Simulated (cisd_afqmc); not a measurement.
Input (AFQMC/CISD/aug-cc-pV(D+d)Z; cisd_afqmc is a phaseless AFQMC code with CISD trial states that reads the integrals written by the unnamed code): A basis named .json is the Basis Set Exchange file of that set.

Input for the unnamed code:
```python
import cisd_afqmc

open("ham.yaml", "w").write("""\
crystal:
  periodic: [false, false, false]
  atoms:
    - {symbol: Si, position_ang: [-0.00000000, -0.00000000, -0.60350061]}
    - {symbol: F, position_ang: [0.00000000, 0.00000000, 0.93877873]}
basis:
  gaussian:
    orbitals: aug-cc-pV_D+d_Z.json
total_charge: 1
magnetization: {spin_polarized: false}
correlation: {method: ccsd, electrons: outside_noble_gas, hamiltonian_folder: ham}
""")
rep = cisd_afqmc.dft("ham.yaml")
e_ccsd = rep["correlation"]["coupled_cluster"]["energy"]["hartree"]
out = cisd_afqmc.run("ham", e_ccsd, trial="CISD", walkers=200, populations=8, threads=8, dt=0.005, steps=40, early=24, settle=10, least=32,
    cut=5e-5, rank_cut=2e-4, target=0.0004, seconds=1500, seed=1, memory=17280, gpu=False)
```

Output:

```
orbitals 49, occupied [5], factors 271 of 557, rank of the doubles 85 of 220
E(HF) = -388.120764
E(CCSD) on the cut factors = -388.399278, shift to the whole factors 0.000002
Energy of the trial state on the determinant = -388.399322
  tau behind 7.2 of longer steps, mean of the populations' last blocks
   2.0  -388.40823
   4.0  -388.40680
   6.0  -388.40656
   8.0  -388.40634
blocks 276 (0 outliers left out), error by blocks joined: 1: 0.00020, 2: 0.00023, 4: 0.00027, 8: 0.00030, 16: 0.00033
E(AFQMC/CISD) = -388.40651 +/- 0.00033
```
